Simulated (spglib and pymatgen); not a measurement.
BaYb2NiO5 in Immm

Space group Immm (No. 71); a = 3.7985 Å, b = 5.7170 Å, c = 10.8450 Å, α = 90.00°, β = 90.00°, γ = 90.00°

| atom | site | symmetry | x | y | z |
|---|---|---|---|---|---|
| Ba | 2a | mmm | 0.0000 | 0.0000 | 0.0000 |
| Yb | 4j | mm2 | 0.0000 | 0.5000 | 0.2076 |
| Ni | 2c | mmm | 0.0000 | 0.0000 | 0.5000 |
| O | 2d | mmm | 0.0000 | 0.5000 | 0.0000 |
| O | 8l | m.. | 0.0000 | 0.2281 | 0.3655 |

Problem. Generate every atomic position in the conventional cell.

Solution. 18 atoms, in fractional coordinates:

```
atom       x       y       z
----  ------  ------  ------
Ba    0.0000  0.0000  0.0000
Ba    0.5000  0.5000  0.5000
Yb    0.0000  0.5000  0.2076
Yb    0.0000  0.5000  0.7924
Yb    0.5000  0.0000  0.2924
Yb    0.5000  0.0000  0.7076
Ni    0.0000  0.0000  0.5000
Ni    0.5000  0.5000  0.0000
O     0.0000  0.5000  0.0000
O     0.5000  0.0000  0.5000
O     0.0000  0.2281  0.3655
O     0.0000  0.2281  0.6345
O     0.0000  0.7719  0.3655
O     0.0000  0.7719  0.6345
O     0.5000  0.2719  0.1345
O     0.5000  0.2719  0.8655
O     0.5000  0.7281  0.1345
O     0.5000  0.7281  0.8655
```

Structure: Materials Project mp-18752, relaxed with DFT. (spglib and pymatgen; tolerance 0.01 Å.)
